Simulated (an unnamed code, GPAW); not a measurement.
**cyanobenzenedithiol between two Al chains: relaxation, then transmission at several levels**

Aim: the conductance of cyanobenzenedithiol between two Al chains after relaxation, and whether geometry, basis or functional moves it most.

Method: unnamed-code plane waves; relaxation of the junction with the lead ends held; PAW set soft_1, in the first sound run; inputs show where later runs differ, in GPAW 26.7.0 and the unnamed code.

Report form: the programs' logs are mostly left out.

## Step 1: Set-up

The cell holds 27 atoms: 14 Al, 2 S, 7 C, 3 H and 1 N. Cell: a = 13.994 Å, b = 9.000 Å, c = 39.295 Å, α = 90.0°, β = 90.0°, γ = 90.0°. Regions: left lead, 7 atoms (7 Al); channel, 13 atoms (2 S, 7 C, 3 H and 1 N); right lead, 7 atoms (7 Al). Vacuum lies along a and b. The structure is stacked along c, and the current runs across the ab planes.

## Step 2: Relaxing the atoms

Transmission follows bond lengths closely, so the atoms between the held lead ends are relaxed first, from a slightly shaken start that lets symmetry break.

Input file input.yaml:

```yaml
crystal:
  lattice:
    - [13.9935802874, 0.0, 0.0]
    - [0.0, 9.0, 0.0]
    - [0.0, 0.0, 39.2949590928]
  atoms:
    - { symbol: Al, position: [0.5, 0.5, 0.0305382682] }
    - { symbol: Al, position: [0.5, 0.5, 0.0916148046] }
    - { symbol: Al, position: [0.5, 0.5, 0.152691341] }
    - { symbol: Al, position: [0.5, 0.5, 0.2137678775] }
    - { symbol: Al, position: [0.5, 0.5, 0.2748444139] }
    - { symbol: Al, position: [0.5026893366, 0.5025896734, 0.3366575953] }
    - { symbol: Al, position: [0.4976799825, 0.5028900579, 0.3968691032] }
    - { symbol: S, position: [0.3839519942, 0.6412611485, 0.4177928316] }
    - { symbol: C, position: [0.3834073628, 0.6300945808, 0.4624264028] }
    - { symbol: H, position: [0.5359665063, 0.6339084381, 0.4675385896] }
    - { symbol: H, position: [0.2276142411, 0.6317298277, 0.4682224188] }
    - { symbol: C, position: [0.4729379049, 0.6270234659, 0.4808854593] }
    - { symbol: C, position: [0.2999654334, 0.6315038566, 0.4804190074] }
    - { symbol: C, position: [0.4743810207, 0.6312103938, 0.5151378314] }
    - { symbol: C, position: [0.3013147437, 0.6215365366, 0.5168425974] }
    - { symbol: H, position: [0.2313050826, 0.6299166632, 0.5304510369] }
    - { symbol: C, position: [0.5661725239, 0.6241258579, 0.5340817593] }
    - { symbol: C, position: [0.3901984129, 0.6223810269, 0.5355723257] }
    - { symbol: "N", position: [0.6393021107, 0.6251389491, 0.5462331023] }
    - { symbol: S, position: [0.3800565794, 0.621467065, 0.5809667655] }
    - { symbol: Al, position: [0.5016697995, 0.5051151336, 0.6023638385] }
    - { symbol: Al, position: [0.5018545115, 0.5023360674, 0.6641366321] }
    - { symbol: Al, position: [0.5, 0.5, 0.7251555861] }
    - { symbol: Al, position: [0.5, 0.5, 0.7862321225] }
    - { symbol: Al, position: [0.5, 0.5, 0.847308659] }
    - { symbol: Al, position: [0.5, 0.5, 0.9083851954] }
    - { symbol: Al, position: [0.5, 0.5, 0.9694617318] }
kpoints:
  mp_grid: { grid: [1, 1, 2] }
hamiltonian:
  xc: pbe
  pseudopotentials: { kind: paw, paw: { folder: soft_1 } }
scf:
  occupations: { method: fermi_dirac, width: 0.1 }
relax:
  f_tol: 0.03
  max_steps: 80
  constraints: [{ sites: [0, 1, 2, 3, 4, 22, 23, 24, 25, 26] }]
```

On the command line:

```console
$ dft run input.yaml --threads 4 --pin off --max-ram 8192MiB --backend cpu --events-out ev --progress --plain --runs-dir out
```

Run time: 9.6 min. Hardware: 4 threads of Arm Neoverse V1, shared host; peak memory 4.8 GiB; 37 min of CPU time.

Relaxation path (22 of 41):

| step | energy less that of the first step (eV) | largest force component (eV/Å) |
| --- | --- | --- |
| 1 | 0.0000 | 5.1010 |
| 3 | -1.1535 | 0.8058 |
| 5 | -1.3967 | 0.1166 |
| 7 | -1.5315 | 0.3958 |
| 9 | -1.7442 | 0.8110 |
| 11 | -1.8804 | 0.1938 |
| 12 | -1.9279 | 0.3711 |
| 14 | -2.0096 | 0.1770 |
| 16 | -2.0641 | 0.1034 |
| 18 | -2.0767 | 0.0637 |
| 20 | -2.0841 | 0.0967 |
| 22 | -2.0907 | 0.1740 |
| 24 | -2.1090 | 0.2021 |
| 26 | -2.1214 | 0.2686 |
| 28 | -2.1434 | 0.1547 |
| 30 | -2.1570 | 0.1880 |
| 31 | -2.1650 | 0.1326 |
| 33 | -2.1740 | 0.1024 |
| 35 | -2.1788 | 0.0556 |
| 37 | -2.1806 | 0.0310 |
| 39 | -2.1817 | 0.0387 |
| 41 | -2.1819 | 0.0218 |

The atoms that moved most (Å):

| atom | dx | dy | dz | length |
| --- | --- | --- | --- | --- |
| S8 | 2.743 | -0.226 | 0.661 | 2.831 |
| H11 | 2.322 | -1.294 | -0.444 | 2.695 |
| H16 | 1.380 | -1.811 | -0.663 | 2.371 |
| C13 | 1.944 | -1.136 | -0.048 | 2.252 |
| C9 | 2.080 | -0.606 | 0.479 | 2.219 |
| H10 | 1.735 | -0.038 | 1.326 | 2.184 |
| N19 | -0.241 | -0.344 | 1.940 | 1.985 |
| C15 | 1.415 | -1.348 | -0.222 | 1.967 |

Numbers from this step:

| Quantity | Value |
| --- | --- |
| free energy | -11491.6290 eV |
| smearing term TS | 0.6149 eV |
| symmetry operations | 1 |

The relaxation lowered the energy of the cell by 2.18 eV.

## Step 3: Plane-wave reference (PBE)

A plane-wave run comes first: its basis does not favour the atoms, so it serves as the reference for the orbital bases.

This step: unnamed-code plane waves; Landauer transmission by layers, zero bias; PAW set soft_1 (unnamed code).

Input file input.yaml:

```yaml
crystal:
  lattice:
    - [13.9935802874, 0.0, 0.0]
    - [0.0, 9.0, 0.0]
    - [0.0, 0.0, 39.2949590928]
  atoms:
    - { symbol: Al, position: [0.5, 0.5, 0.0305382682] }
    - { symbol: Al, position: [0.5, 0.5, 0.0916148046] }
    - { symbol: Al, position: [0.5, 0.5, 0.152691341] }
    - { symbol: Al, position: [0.5, 0.5, 0.2137678775] }
    - { symbol: Al, position: [0.5, 0.5, 0.2748444139] }
    - { symbol: Al, position: [0.5684824232, 0.5681831275, 0.3333807554] }
    - { symbol: Al, position: [0.5069616824, 0.4793135559, 0.3933070956] }
    - { symbol: S, position: [0.5799908222, 0.6161817572, 0.4346052629] }
    - { symbol: C, position: [0.5320356041, 0.5627202885, 0.4746227441] }
    - { symbol: H, position: [0.6599455285, 0.6297138906, 0.5012869007] }
    - { symbol: H, position: [0.3935601304, 0.4879345044, 0.4569160884] }
    - { symbol: C, position: [0.5877544059, 0.5855414157, 0.5036075924] }
    - { symbol: C, position: [0.4388788412, 0.5052516867, 0.4792094505] }
    - { symbol: C, position: [0.5505660897, 0.553316878, 0.53611599] }
    - { symbol: C, position: [0.4024222536, 0.4717974779, 0.5111810273] }
    - { symbol: H, position: [0.3299218197, 0.4286957956, 0.5135787898] }
    - { symbol: C, position: [0.5996733528, 0.5765005389, 0.5666886814] }
    - { symbol: C, position: [0.4560700707, 0.4958293913, 0.5409647851] }
    - { symbol: "N", position: [0.6221046472, 0.5869466672, 0.5956009893] }
    - { symbol: S, position: [0.4057590351, 0.4589175346, 0.5810509314] }
    - { symbol: Al, position: [0.5053391031, 0.5401299804, 0.6249172545] }
    - { symbol: Al, position: [0.4671304767, 0.6924888392, 0.6794101176] }
    - { symbol: Al, position: [0.5, 0.5, 0.7251555861] }
    - { symbol: Al, position: [0.5, 0.5, 0.7862321225] }
    - { symbol: Al, position: [0.5, 0.5, 0.847308659] }
    - { symbol: Al, position: [0.5, 0.5, 0.9083851954] }
    - { symbol: Al, position: [0.5, 0.5, 0.9694617318] }
kpoints:
  mp_grid: { grid: [1, 1, 2] }
hamiltonian:
  xc: pbe
  pseudopotentials: { kind: paw, paw: { folder: soft_1 } }
scf:
  occupations: { method: fermi_dirac, width: 0.1 }
output:
  transmission:
    leads: [[0, 1]]
    e_range: [-2, 2]
    de: 0.025
    kmesh: [1, 1]
    reduced_basis: true
  write_potential: true
  write_density: true
  volumetric_format: npy
  elf: true
```

The job ended after 2.4 h (4 threads; peak memory 6.7 GiB).

This step gave:

- free energy: -11491.6291 eV
- lead level: 0 eV from the Fermi level
- transmission at the Fermi level (one spin): 0.009427
- open channels of the lead at the Fermi level (one spin): 2
- step of the potential along the lead: 10.7 meV
- offset of the lead: 0 Å
- filling of the lead less its bulk value, in size: 13.9 meV
- conductance: 0.009665 G₀

One spin. The transmission, zone mean by energy, zero at the Fermi level:

energy (eV), transmission, zone mean and a bar:
```
   -2.000      0.031 #
   -1.800      0.709 ######################
   -1.775      0.781 ########################
   -1.600      0.089 ###
   -1.400      0.008 
   -1.200      0.000 
   -1.000      0.000 
   -0.800      0.000 
   -0.600      0.000 
   -0.400      0.000 
   -0.200      0.002 
    0.000      0.009 
    0.200      0.027 #
    0.400      0.140 ####
    0.550      0.986 ##############################
    0.600      0.517 ################
    0.800      0.063 ##
    1.000      0.053 ##
    1.200      0.066 ##
    1.400      0.183 ######
    1.600      0.923 ############################
    1.800      0.443 #############
    1.900      0.952 #############################
    2.000      0.187 ######
```

One spin. The open channels, zone mean by energy, zero at the Fermi level:

energy (eV), open channels, zone mean and a bar:
```
   -2.000       1.00 ##########
   -1.800       1.00 ##########
   -1.600       1.00 ##########
   -1.400       1.00 ##########
   -1.200       0.00 
   -1.000       0.00 
   -0.800       0.00 
   -0.600       0.00 
   -0.400       1.00 ##########
   -0.200       2.00 ####################
    0.000       2.00 ####################
    0.200       2.00 ####################
    0.400       2.00 ####################
    0.600       2.00 ####################
    0.800       2.00 ####################
    1.000       3.00 ##############################
    1.200       3.00 ##############################
    1.400       3.00 ##############################
    1.600       3.00 ##############################
    1.800       3.00 ##############################
    2.000       3.00 ##############################
```

Crystal 0, spin -, k parallel (0, 0); distinct values, listed up to 1.5 1/Å. Table of Im kz of the slowest decaying states by energy, zero at the Fermi level:

| energy (eV) | decay 1 (Å⁻¹) | decay 2 (Å⁻¹) | decay 3 (Å⁻¹) | decay 4 (Å⁻¹) |
| --- | --- | --- | --- | --- |
| -2.0000 | 0.670 | 0.673 | 1.17 | 1.26 |
| -1.7500 | 0.616 | 0.618 | 1.14 | 1.24 |
| -1.5000 | 0.556 | 0.558 | 1.11 | 1.21 |
| -1.2500 | 0.489 | 0.491 | 1.08 | 1.18 |
| -1.0000 | 0.0785 | 0.410 | 0.414 | 1.05 |
| -0.7500 | 0.103 | 0.313 | 0.318 | 1.02 |
| -0.5000 | 0.116 | 0.167 | 0.175 | 0.985 |
| -0.2500 | 0.121 | 0.951 | 1.06 | 1.10 |
| 0.0000 | 0.119 | 0.916 | 1.03 | 1.07 |
| 0.2500 | 0.110 | 0.880 | 1.00 | 1.04 |
| 0.5000 | 0.0936 | 0.841 | 0.968 | 1.01 |
| 0.7500 | 0.0632 | 0.801 | 0.934 | 0.977 |
| 1.0000 | 0.759 | 0.898 | 0.942 | 0.971 |
| 1.2500 | 0.714 | 0.860 | 0.906 | 0.936 |
| 1.5000 | 0.667 | 0.821 | 0.869 | 0.900 |
| 1.7500 | 0.615 | 0.780 | 0.830 | 0.863 |
| 2.0000 | 0.558 | 0.737 | 0.789 | 0.824 |

Crystal 0, spin -, k parallel (0, 0). The Re kz of states that move upwards by energy, zero at the Fermi level:

| energy (eV) | channel 1 (Å⁻¹) | channel 2 (Å⁻¹) | channel 3 (Å⁻¹) |
| --- | --- | --- | --- |
| -2.000 | 1.13 | - | - |
| -1.900 | 1.15 | - | - |
| -1.800 | 1.16 | - | - |
| -1.700 | 1.18 | - | - |
| -1.600 | 1.20 | - | - |
| -1.500 | 1.22 | - | - |
| -1.400 | 1.24 | - | - |
| -1.300 | 1.27 | - | - |
| -1.200 | - | - | - |
| -1.100 | - | - | - |
| -1.000 | - | - | - |
| -0.900 | - | - | - |
| -0.800 | - | - | - |
| -0.700 | - | - | - |
| -0.600 | - | - | - |
| -0.500 | - | - | - |
| -0.400 | 0.0135 | - | - |
| -0.300 | 0.160 | 0.168 | - |
| -0.200 | 0.232 | 0.238 | - |
| -0.100 | 0.286 | 0.291 | - |
| 0.000 | 0.332 | 0.336 | - |
| 0.100 | 0.372 | 0.375 | - |
| 0.200 | 0.408 | 0.411 | - |
| 0.300 | 0.441 | 0.444 | - |
| 0.400 | 0.472 | 0.475 | - |
| 0.500 | 0.501 | 0.503 | - |
| 0.600 | 0.528 | 0.531 | - |
| 0.700 | 0.554 | 0.556 | - |
| 0.800 | 0.579 | 0.581 | - |
| 0.900 | 0.603 | 0.605 | - |
| 1.000 | -1.26 | 0.626 | 0.628 |
| 1.100 | -1.24 | 0.648 | 0.650 |
| 1.200 | -1.22 | 0.669 | 0.671 |
| 1.300 | -1.20 | 0.690 | 0.692 |
| 1.400 | -1.19 | 0.710 | 0.712 |
| 1.500 | -1.17 | 0.730 | 0.731 |
| 1.600 | -1.16 | 0.749 | 0.750 |
| 1.700 | -1.15 | 0.767 | 0.769 |
| 1.800 | -1.14 | 0.786 | 0.787 |
| 1.900 | -1.12 | 0.803 | 0.805 |
| 2.000 | -1.11 | 0.821 | 0.822 |

The electrostatic potential energy of an electron (with the applied field's), less the Fermi level, planar mean oscillates, so the rows of the table below give means over windows of 1 Å about each position, cut where the curve ends. Its first 14 maxima inside the range that stand out by 2 % of the span (Å: eV): 2.3: 3.97, 4.8: 3.97, 7.1: 3.95, 9.6: 3.90, 11.9: 3.74, 14.3: 3.72, 16.3: 3.34, 17.9: 3.26, 19.4: 2.77, 20.5: 2.73, 21.8: 2.86, 22.8: 2.52, 25.6: 3.58, 26.8: 3.40. Its first 14 minima: 1.5: 3.55, 3.9: 3.54, 5.7: 3.54, 8.7: 3.51, 11.1: 3.42, 13.4: 3.35, 15.9: 3.28, 17.2: 2.99, 18.8: 2.42, 19.9: 2.13, 21.1: 2.31, 22.4: 2.36, 23.1: 2.48, 26.3: 3.35.

The electrostatic potential energy of an electron (with the applied field's), less the Fermi level, planar mean by z; means over each step:

| z (Å) | electrostatic potential energy of an electron (with the applied field's), less the Fermi level, planar mean (eV) |
| --- | --- |
| 0 | 3.88 |
| 1 | 3.58 |
| 2 | 3.78 |
| 3 | 3.70 |
| 4 | 3.62 |
| 5 | 3.84 |
| 6 | 3.55 |
| 7 | 3.83 |
| 8 | 3.60 |
| 9 | 3.65 |
| 10 | 3.69 |
| 11 | 3.45 |
| 12 | 3.64 |
| 13 | 3.37 |
| 14 | 3.58 |
| 15 | 3.42 |
| 16 | 3.30 |
| 17 | 3.06 |
| 18 | 3.09 |
| 19 | 2.60 |
| 20 | 2.35 |
| 21 | 2.50 |
| 22 | 2.64 |
| 23 | 2.51 |
| 24 | 3.05 |
| 25 | 3.33 |
| 26 | 3.46 |
| 27 | 3.39 |
| 28 | 3.41 |
| 29 | 3.55 |
| 30 | 3.74 |
| 31 | 3.51 |
| 32 | 3.84 |
| 33 | 3.58 |
| 34 | 3.73 |
| 35 | 3.73 |
| 36 | 3.60 |
| 37 | 3.87 |
| 38 | 3.57 |
| 39 | 3.75 |

Valence density, planar mean against z:

z (Å), valence density, planar mean (e/Å³) and a bar from the least value:
```
        0     0.0113 ##
        1     0.0084 
        2     0.0110 #
        3     0.0101 #
        4     0.0092 #
        5     0.0112 ##
        6     0.0081 
        7     0.0113 ##
        8     0.0091 
        9     0.0104 #
       10     0.0107 #
       11     0.0090 
       12     0.0114 ##
       13     0.0088 
       14     0.0110 #
       15     0.0102 #
       16     0.0151 ####
       17     0.0331 #############
       18     0.0360 ##############
       19     0.0560 #########################
       20     0.0644 #############################
       21     0.0556 #########################
       22     0.0466 ####################
       23     0.0660 ##############################
       24     0.0277 ##########
       25     0.0108 #
       26     0.0117 ##
       27     0.0124 ##
       28     0.0134 ###
       29     0.0096 #
       30     0.0113 ##
       31     0.0082 
       32     0.0112 ##
       33     0.0088 
       34     0.0105 #
       35     0.0106 #
       36     0.0087 
       37     0.0113 ##
       38     0.0082 
       39     0.0112 ##
```

Electrostatic potential energy in the ca plane at fractional y = 0.479, with atoms of Al and H and C and S within 0.2 Å of it. With pseudopotentials it is smooth inside the atoms' cores, unlike the true potential.

Values in eV, 13 rows by 16 columns, each cell a mean:
```
  1   1   1   1   1   1   1   1   1   1   1   1   1   1   1   1
  1   1   1   1   1   1   1   1   1   1   1   1   0   1   1   1
  1   1   1   1   1   1   1   1   1   1   1   0   0   0   1   1
  1   1   1   1   0   0   1   1   1   1   1   0   0   0   0   1
  0   1   0   0  -3  -3   0   0   0   0   0  -1  -1  -2  -3  -2
-11  -4 -10  -6 -11 -12  -7 -12  -5  -2  -5  -4  -8  -9  -5  -5
-10 -12 -11 -13  -4  -4 -12  -9  -9  -2 -13  -7 -11 -16  -7 -10
 -8  -2  -7  -4   0   0  -2  -6  -2  -9 -19 -20 -20 -16 -21 -16
  0   1   0   1   1   1   1   0   0  -3  -3  -7  -9  -2  -9  -6
  1   1   1   1   1   1   1   1   0   0   0  -1  -1   0   1   1
  1   1   1   1   1   1   1   1   1   0   0   0   0   1   1   1
  1   1   1   1   1   1   1   1   1   1   1   1   1   1   1   1
  1   1   1   1   1   1   1   1   1   1   1   1   1   1   1   1
```
Columns run along c (16.0 Å, from fractional 0.21 to 0.62 of the cell; values clipped at the 3rd and 97th percentile), rows up along a (14.0 Å). Atoms in or near the plane, at fractional coordinates: Al at (0.21, 0.50), Al at (0.27, 0.50), Al at (0.39, 0.51), H at (0.46, 0.39), C at (0.51, 0.40), C at (0.54, 0.46), S at (0.58, 0.41).

ELF in the ca plane at fractional y = 0.479, with atoms of Al and H and C and S within 0.2 Å of it. It is the smooth field of the valence electrons, not physical close to the nuclei.

Values in units of 1e-1, 13 rows by 16 columns, each cell a mean:
```
0.0 0.0 0.0 0.0 0.0 0.0 0.0 0.0 0.0 0.0 0.0 0.0 0.0 0.0 0.0 0.0
0.0 0.0 0.0 0.0 0.0 0.0 0.0 0.0 0.0 0.0 0.0 0.0 0.0 0.0 0.0 0.0
0.1 0.0 0.2 0.1 0.0 0.0 0.0 0.0 0.1 0.2 0.0 0.0 0.0 0.1 0.1 0.2
0.9 0.3 2.5 1.1 0.2 0.8 0.1 0.5 1.6 2.4 0.3 0.0 0.4 0.8 0.8 1.0
3.5 2.0 6.5 3.1 1.5 3.9 2.3 4.0 5.4 5.7 1.1 1.2 2.2 4.5 3.7 4.3
7.2 3.9 6.9 4.3 6.1 5.1 6.8 5.3 3.5 3.5 5.7 6.6 5.5 7.9 6.7 8.4
7.2 4.5 3.8 2.9 6.8 2.6 5.7 5.0 4.6 5.6 5.9 7.6 6.5 6.3 4.8 8.9
9.2 8.9 2.6 8.5 6.1 5.5 6.4 6.6 4.2 6.7 3.4 3.5 4.2 7.5 6.4 8.0
6.3 5.2 1.2 7.7 2.6 7.7 5.3 4.0 8.8 5.1 0.3 0.3 1.1 3.1 2.7 3.7
1.3 0.9 0.1 0.3 0.3 6.2 3.5 1.3 4.9 1.9 0.1 0.0 0.2 0.6 0.7 1.0
0.1 0.0 0.0 0.0 0.0 0.5 0.1 0.1 0.4 0.1 0.0 0.0 0.0 0.1 0.1 0.2
0.0 0.0 0.0 0.0 0.0 0.0 0.0 0.0 0.0 0.0 0.0 0.0 0.0 0.0 0.0 0.0
0.0 0.0 0.0 0.0 0.0 0.0 0.0 0.0 0.0 0.0 0.0 0.0 0.0 0.0 0.0 0.0
```
Columns run along c (16.0 Å, from fractional 0.37 to 0.78 of the cell), rows up along a (14.0 Å). Atoms in or near the plane, at fractional coordinates: Al at (0.39, 0.51), H at (0.46, 0.39), C at (0.51, 0.40), C at (0.54, 0.46), S at (0.58, 0.41), Al at (0.73, 0.50).

Valence density in the ca plane at fractional y = 0.479, with atoms of Al and H and C and S within 0.2 Å of it. It is the smooth field of the valence electrons, not physical close to the nuclei.

Values in e/Å³, 13 rows by 16 columns, each cell a mean:
```
0.0 0.0 0.0 0.0 0.0 0.0 0.0 0.0 0.0 0.0 0.0 0.0 0.0 0.0 0.0 0.0
0.0 0.0 0.0 0.0 0.0 0.0 0.0 0.0 0.0 0.0 0.0 0.0 0.0 0.0 0.0 0.0
0.0 0.0 0.0 0.0 0.0 0.0 0.0 0.0 0.0 0.0 0.0 0.0 0.0 0.0 0.0 0.0
0.0 0.0 0.0 0.0 0.0 0.0 0.0 0.0 0.0 0.0 0.0 0.0 0.0 0.0 0.0 0.0
0.0 0.0 0.1 0.1 0.0 0.1 0.1 0.1 0.2 0.1 0.0 0.0 0.0 0.0 0.0 0.0
0.2 0.2 0.2 0.2 0.3 0.3 0.5 0.4 0.2 0.2 0.1 0.1 0.1 0.1 0.1 0.2
0.2 0.1 0.1 0.2 0.9 0.3 1.0 0.8 0.4 0.3 0.2 0.1 0.1 0.2 0.2 0.3
0.1 0.1 0.1 0.8 1.4 1.6 1.4 1.1 0.9 0.5 0.1 0.0 0.0 0.1 0.1 0.1
0.0 0.0 0.0 0.1 0.1 0.7 0.4 0.2 0.6 0.2 0.0 0.0 0.0 0.0 0.0 0.0
0.0 0.0 0.0 0.0 0.0 0.0 0.0 0.0 0.0 0.0 0.0 0.0 0.0 0.0 0.0 0.0
0.0 0.0 0.0 0.0 0.0 0.0 0.0 0.0 0.0 0.0 0.0 0.0 0.0 0.0 0.0 0.0
0.0 0.0 0.0 0.0 0.0 0.0 0.0 0.0 0.0 0.0 0.0 0.0 0.0 0.0 0.0 0.0
0.0 0.0 0.0 0.0 0.0 0.0 0.0 0.0 0.0 0.0 0.0 0.0 0.0 0.0 0.0 0.0
```
Columns run along c (16.0 Å, from fractional 0.37 to 0.78 of the cell), rows up along a (14.0 Å). Atoms in or near the plane, at fractional coordinates: Al at (0.39, 0.51), H at (0.46, 0.39), C at (0.51, 0.40), C at (0.54, 0.46), S at (0.58, 0.41), Al at (0.73, 0.50).

The largest of the program's own error estimates on the conductance is 11 %. T at the Fermi level is 0.00943 of 2 open channels a spin.

(Continued in part 2 of 3.)

[Logs are printed without paths, hosts, clocks, repeated set-up lines and the standing remarks that a program may print on its own settings, such as how far it seeks lower states.]

[Hosts, paths, dates, database ids (printed as entryN), source tags and the programs' standing remarks are cut or masked in the printed files.]
